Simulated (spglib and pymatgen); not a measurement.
Space group I4/mmm (No. 139); a = 3.762 Å, b = 3.762 Å, c = 9.045 Å, α = 90.00°, β = 90.00°, γ = 90.00°

```tsv
atom	site	symmetry	x	y	z
Li	2a	4/mmm	0.0000	0.0000	0.0000
Fe	4d	-4m2	0.0000	0.5000	0.2500
P	4e	4mm	0.0000	0.0000	0.3734
```

Question: Expand the sites to the full conventional cell.

Answer: 10 atoms, in fractional coordinates:

| atom | x | y | z |
|---|---|---|---|
| Li | 0.0000 | 0.0000 | 0.0000 |
| Li | 0.5000 | 0.5000 | 0.5000 |
| Fe | 0.0000 | 0.5000 | 0.2500 |
| Fe | 0.0000 | 0.5000 | 0.7500 |
| Fe | 0.5000 | 0.0000 | 0.2500 |
| Fe | 0.5000 | 0.0000 | 0.7500 |
| P | 0.0000 | 0.0000 | 0.3734 |
| P | 0.0000 | 0.0000 | 0.6266 |
| P | 0.5000 | 0.5000 | 0.1266 |
| P | 0.5000 | 0.5000 | 0.8734 |

Coordinates from mp-758741 of the Materials Project (computed, not measured). By spglib and pymatgen, symprec 0.01 Å.
